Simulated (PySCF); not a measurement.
Gas-phase reaction: 2 MoOF4 + 4 FO → Mo2O6 + 6 F2

Energies from PySCF, thermal terms from the rigid-rotor harmonic-oscillator model, ideal gas at 1 bar. † marks an energy on the PBE0/def2-TZVP geometry and frequencies; other levels use their own. MP2 freezes the core. Open shells (unrestricted): FO (multiplicity 2); the rest are closed-shell singlets. Spin-orbit splitting is ignored; it lowers the true energy and changes the entropy of FO. B3LYP is the form with VWN-RPA correlation. Mo: scalar-relativistic def2 core potential, no spin-orbit coupling. MP2 isn't extrapolated to the basis-set limit.

MP2/def2-TZVPP† gives ΔH°(298 K) = 891 kJ.

Problem. What do PBE/def2-SVP, B3LYP/def2-TZVP†, PBE0/def2-QZVP† give?

Solution. PBE/def2-SVP: 1162 kJ; B3LYP/def2-TZVP†: 1151 kJ; PBE0/def2-QZVP†: 1181 kJ. For scale, ΔH°(298 K) is 891 kJ at this level, 1125 kJ at ωB97M-V/def2-TZVP†, and runs from 880 to 1600 kJ over the 17 levels computed.
